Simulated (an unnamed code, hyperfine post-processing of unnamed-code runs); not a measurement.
# From spin density to shift: 7Li in Li2MnPCO7

A spin-polarised calculation (DFT, PBEsol+U, plane-wave PAW, default files (PAW set soft_2), collinear spin, scalar-relativistic; the unnamed code) with all Mn moments parallel (S = 2 each) puts a spin density ρ↑ − ρ↓ of 0.001917 e/Å³, counted along the moments, at one Li nucleus (2 Mn through links of 84 to 90° (3) and 102° (1)). Take g = 2, spin-only moments and Θ = 0 K (a pure Curie law); γ/2π of 7Li is 16.5483 MHz/T.

**Task.** Find the contact field, the hyperfine constant and the contact shift at 320 K and 360 K, supposing that the crystal is a paramagnet with these local moments at both.

1. A spin density ρ_s carries a moment density μB ρ_s, and the contact field is B_c = (2μ₀/3) μB ρ_s. For 1 e/Å³ that is 7.769 T, so B_c = 0.01489 T.

2. With H = A S·I summed over the ions, A = γB_c/(2πS) = 16.5483 × 0.01489 / 2 = 0.123 MHz.

3. In a field B0 the paramagnet reaches only a fraction of saturation, M/M_sat = g μB (S + 1) B0 / [3 k_B (T − Θ)]. At 320 K this is 4.1982e-03 per tesla, or 1.97 % at 4.7 T.

4. The shift is that fraction of B_c over B0, so B0 drops out: δ = 0.01489 × 4.1982e-03 × 10⁶ = 63 ppm at 320 K.

5. At 360 K it scales by (320 − Θ)/(360 − Θ) = 0.889, to 56 ppm.

6. The sign says that the spin at the nucleus is parallel to the Mn moments, as where half-filled orbitals delocalise onto the site. Over this level and the 2 others of the session's ladder with the same moment and an open gap (any hybrids aside), the field runs from 0.0149 to 0.0164 T. Orbital and pseudocontact parts are not included.

Measured cost of this study's runs, whether or not they are used above (unnamed code, Li2MnPCO7, 24 atoms, cutoff 420 eV), all on 8 threads of Arm Neoverse V1, shared host:

| run | level | k-mesh | runs | wall time |
| --- | --- | --- | --- | --- |
| relaxation of atoms and fields at the nuclei | PBEsol+U, spin-polarised | 4×4×3 | 1 | 83 s |
| SCF and fields at the nuclei | PBEsol+U, spin-polarised | 5×4×3 | 3 | 32 to 40 s each |
| SCF and fields at the nuclei | LDA+U, spin-polarised | 5×4×3 | 1 | 24 s |
| SCF and fields at the nuclei (altered settings) | PBEsol+U, spin-polarised | 2×1×1 | 1 | 3.7 s |

[Hosts, paths, dates, database ids (printed as entryN), source tags and the programs' standing remarks are cut or masked in the printed files.]
